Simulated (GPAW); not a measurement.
GPAW run on Ni3Fe (P4mm, 4 atoms in the cell): self-consistent single point.

Method: PBE, GPAW PAW datasets PBE (gpaw-data 1.0.1) (plane waves; GPAW).

```xyz
4
Lattice="3.5394 0.0000 0.0000 0.0000 3.5394 0.0000 0.0000 0.0000 3.5394" Properties=species:S:1:pos:R:3 pbc="T T T"
Fe     0.0000     0.0000     0.0500
Ni     0.0000     1.7697     1.7697
Ni     1.7697     0.0000     1.7697
Ni     1.7697     1.7697     0.0000
```
Moments meant for the start (each program seeds them in its own way; μB, in the order of the atoms Fe Ni Ni Ni): 3.0 0.5 0.5 0.5.

Reference input (self-consistent single point, DFT PBE, plane waves, GPAW PAW datasets PBE (gpaw-data 1.0.1)): spinpol = true; mode = pw; ecut = 850 eV; xc = PBE; kpts = 4 4 4; mesh shift (steps) = 0 0 0; occupations.name = methfessel-paxton; occupations.width = 0.1 eV; occupations.order = 0; nbands = -8; convergence.forces = 0.001 eV/Å; symmetry.symmorphic = false. This run's input differs from it in these lines:

```diff
@@ -19,4 +19,4 @@
             xc='PBE',
-            kpts={'size': (4, 4, 4), 'gamma': True},
-            occupations={'name': 'methfessel-paxton', 'width': 0.1, 'order': 0},
+            kpts=(5, 5, 5),
+            occupations={'name': 'methfessel-paxton', 'width': 0.02, 'order': 0},
             nbands=-8,
```

The program printed (abridged):

```
     iter     time        total  log10-change:         magmom
                         energy   eigst   dens  force
iter:   1 --:--:--   -31.341811                          +4.5057
iter:   2 --:--:--   -30.903259   -0.28  -1.77           +4.4348
iter:   3 --:--:--   -30.988793   -0.84  -1.84           +4.7178
iter:   4 --:--:--   -31.471584   -1.28  -1.88           +4.7269
iter:   5 --:--:--   -31.309464   -1.55  -1.95           +4.8040
iter:   6 --:--:--   -31.391782   -2.18  -2.29           +4.8111
iter:   7 --:--:--   -31.466047   -2.60  -2.30           +4.8450
iter:   8 --:--:--   -31.384811   -2.36  -2.02           +4.8396
   [... lines left out ...]
iter: 150 --:--:--   -31.311276c  -4.92  -3.05           +4.8640

Did not converge!

Here are some tips:

1) Make sure the geometry and spin-state is physically sound.
2) Use less aggressive density mixing.
3) Solve the eigenvalue problem more accurately at each scf-step.
4) Use a smoother distribution function for the occupation numbers.
5) Try adding more empty states.
6) Use enough k-points.
7) Don't let your structure optimization algorithm take too large steps.
8) Solve the Poisson equation more accurately.
9) Better initial guess for the wave functions.

See details here:

    https://gpaw.readthedocs.io/documentation/convergence.html
Traceback (most recent call last):
   [... frames left out ...]
gpaw.KohnShamConvergenceError: Did not converge!  See text output for help.
```

The run ended unconverged after 150 iterations. 

The starting cell has typed, rounded lattice constants, without a prior relaxation at this level. Its lattice was rescaled by up to half a per cent. One atom was moved a little off its site on purpose.

Cost on one core of a shared machine: roughly 8 min.
